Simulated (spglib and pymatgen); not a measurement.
## Sr2SeS in R-3m

Space group R-3m, hexagonal axes (No. 166); a = b = 4.356 Å, c = 21.367 Å, α = β = 90.00°, γ = 120.00°

```
atom  site  symmetry       x       y       z
----  ----  --------  ------  ------  ------
Sr      6c        3m  0.0000  0.0000  0.2472
Se      3a       -3m  0.0000  0.0000  0.0000
S       3b       -3m  0.0000  0.0000  0.5000
```

The cell is strained by -2 % along [010]; perpendicular directions and fractional coordinates are kept.

Question: What space group results, and how do the sites split?

Answer: Monoclinic, point group 2/m (order 4, from 12), Pearson symbol mS8. Geometry alone; nothing is said of energy. Sites in one of the equivalent settings:

Space group C2/m (No. 12); a = 7.5454 Å, b = 4.2692 Å, c = 7.5532 Å, α = 90.00°, β = 109.45°, γ = 90.00°

```
atom  site  symmetry       x       y       z
----  ----  --------  ------  ------  ------
Sr      4i         m  0.2472  0.0000  0.7415
Se      2a       2/m  0.0000  0.0000  0.0000
S       2d       2/m  0.0000  0.5000  0.5000
```

Coordinates from mp-1218707 of the Materials Project (computed, not measured). Worked out with spglib and pymatgen to 0.01 Å.
